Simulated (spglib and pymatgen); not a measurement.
# CsGaNiF6: one structure

The cell below is in an arbitrary setting: basis, origin, orientation and order of atoms are not standard.

```yaml
crystal:
  lattice:
    - [3.40785, -5.97136, -2.29855]
    - [-1.85346, 12.37740, -0.71816]
    - [0.50823, -7.84113, 9.81671]
  atoms:
    - { symbol: Cs, position: [0.94951, 0.10649, 0.53323] }
    - { symbol: Cs, position: [0.43119, 0.84733, 0.77407] }
    - { symbol: F, position: [0.31411, 0.78879, 0.21553] }
    - { symbol: F, position: [0.84237, 0.55292, 0.47966] }
    - { symbol: F, position: [0.21045, 0.92399, 0.46322] }
    - { symbol: F, position: [0.40853, 0.52303, 0.46322] }
    - { symbol: F, position: [0.53833, 0.40090, 0.82764] }
    - { symbol: F, position: [0.66041, 0.77491, 0.08916] }
    - { symbol: F, position: [0.17025, 0.02983, 0.84408] }
    - { symbol: F, position: [0.46233, 0.17587, 0.08916] }
    - { symbol: F, position: [0.91837, 0.77795, 0.21814] }
    - { symbol: F, position: [0.72029, 0.17891, 0.21814] }
    - { symbol: F, position: [0.06659, 0.16503, 0.09177] }
    - { symbol: F, position: [0.97217, 0.43079, 0.84408] }
    - { symbol: Ga, position: [0.69035, 0.97691, 0.15365] }
    - { symbol: Ga, position: [0.69035, 0.47691, 0.15365] }
    - { symbol: Ni, position: [0.19035, 0.97691, 0.15365] }
    - { symbol: Ni, position: [0.19035, 0.97691, 0.65365] }
```

Q: Determine the space group and list the independent atoms.

A: Orthorhombic, point group mmm, Pearson symbol oI36; the primitive cell holds 18 atoms. Sites, in one of the equivalent choices of origin:

Space group Imma (No. 74); a = 7.2185 Å, b = 7.2846 Å, c = 10.2491 Å, α = β = γ = 90.00°

```csv
atom,site,symmetry,x,y,z
Cs,4e,mm2,0.0000,0.2500,0.6204
Ga,4a,2/m..,0.0000,0.0000,0.0000
Ni,4c,.2/m.,0.2500,0.2500,0.2500
F,4e,mm2,0.0000,0.7500,0.0619
F,4e,mm2,0.0000,0.2500,0.3260
F,16j,1,0.1870,0.0495,0.1225
```

The structure is the DFT-relaxed one (GGA, GGA+U or r2SCAN) of Materials Project entry mp-1225948. By spglib and pymatgen, symprec 0.01 Å.
